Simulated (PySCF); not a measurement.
Gas-phase reaction: SnH3F + 2 H = SnH4 + HF

Method: PySCF energies (xtb for GFN2) plus ideal-gas RRHO corrections (1 bar). † marks an energy on the PBE0/def2-TZVP geometry and frequencies; other levels use their own. CCSD(T) freezes the core. Open shells (unrestricted): H (multiplicity 2); the rest are closed-shell singlets. GFN2 has no spin-polarisation term. B3LYP is the form with VWN-RPA correlation. Sn: scalar-relativistic def2 core potential, no spin-orbit coupling. SnH3F: computed as isolated molecules; such fragments, hydroxides, amides, oligomers or adducts are transient or little studied in the gas. CCSD(T) isn't extrapolated to the basis-set limit; its ΔH°(298 K) is -376.4 kJ in def2-SVP and -397.9 kJ in def2-TZVPP. The harmonic model lacks anharmonicity and excited electronic states, which grow with temperature; levels with a mode under 35 cm⁻¹ are left out.

ΔH° and ΔS° at 298 K: B3LYP/def2-TZVP† -387 kJ, -92 J/K; CCSD(T)/def2-SVP† -376 kJ, -92 J/K; GFN2-xTB -449 kJ, -98 J/K.

Problem. With the heat capacities included, give log10 K (1 bar) at 800, 1000, 1200, 1400, 2000 K from B3LYP/def2-TZVP†, CCSD(T)/def2-SVP†, GFN2-xTB.

Solution. 
| T (K) | B3LYP/def2-TZVP† | CCSD(T)/def2-SVP† | GFN2-xTB |
|---|---|---|---|
| 800 | 20.1 | 19.4 | 23.8 |
| 1000 | 14.9 | 14.3 | 17.7 |
| 1200 | 11.4 | 10.9 | 13.7 |
| 1400 | 8.9 | 8.5 | 10.7 |
| 2000 | 4.3 | 4.0 | 5.4 |
